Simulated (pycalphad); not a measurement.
All values are pycalphad results on the COST 507 light-alloy database (1999) (1 atm), not direct measurements. The data set is of 1999 and partly superseded. Kinetics are ignored, which matters at the lower temperatures.

**V-27.8Zr (wt.%): equilibrium cooling sequence**

```
T (K)   phases above  phases below
------  ------------  ------------
1979.6        liquid  bcc + liquid
1552.8  bcc + liquid    bcc + V2ZR
```

Changes were sought between steps of 50 K, so a narrower field can be missed.

Database names, with the compositions (at.%) that they take in these runs: V2ZR: V 67 Zr 33.
